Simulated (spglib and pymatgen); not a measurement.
A powder of GdVO$_{4}$ is tetragonal.

Simulated powder pattern, Cu Kα, λ = 1.54184 Å (kinematic, ideal powder, no thermal factors, no anomalous dispersion; the 18 strongest lines at most, above 1 %, up to 2θ = 90°):

```json
[
 {"2θ (°)": "18.60", "I/Imax (%)": "38"},
 {"2θ (°)": "24.65", "I/Imax (%)": "100"},
 {"2θ (°)": "31.05", "I/Imax (%)": "13"},
 {"2θ (°)": "33.21", "I/Imax (%)": "71"},
 {"2θ (°)": "35.14", "I/Imax (%)": "22"},
 {"2θ (°)": "40.04", "I/Imax (%)": "15"},
 {"2θ (°)": "44.58", "I/Imax (%)": "9.9"},
 {"2θ (°)": "47.59", "I/Imax (%)": "13"},
 {"2θ (°)": "49.12", "I/Imax (%)": "59"},
 {"2θ (°)": "50.54", "I/Imax (%)": "16"},
 {"2θ (°)": "57.01", "I/Imax (%)": "14"},
 {"2θ (°)": "61.82", "I/Imax (%)": "17"},
 {"2θ (°)": "64.04", "I/Imax (%)": "12"},
 {"2θ (°)": "66.35", "I/Imax (%)": "6.3"},
 {"2θ (°)": "69.72", "I/Imax (%)": "10"},
 {"2θ (°)": "73.14", "I/Imax (%)": "13"},
 {"2θ (°)": "83.81", "I/Imax (%)": "11"},
 {"2θ (°)": "85.79", "I/Imax (%)": "11"}
]
```

Q: Assign Miller indices and find the cell.

A: Centring I, a = b = 7.224 Å, c = 6.354 Å, α = β = γ = 90.00°. Lines: 18.60° (101), 24.65° (200), 31.05° (211), 33.21° (112), 35.14° (220), 40.04° (301), 44.58° (103), 47.59° (321), 49.12° (312), 50.54° (400), 57.01° (420), 61.82° (332), 64.04° (204), 66.35° (431)+(501), 69.72° (224), 73.14° (512), 83.81° (532), 85.79° (424). The structure behind the pattern has space group I4₁/amd, origin choice 1 (No. 141); the lines alone need not fix it.

The structure is the DFT-relaxed one (GGA, GGA+U or r2SCAN) of Materials Project entry mp-22024. By spglib and pymatgen, symprec 0.01 Å.
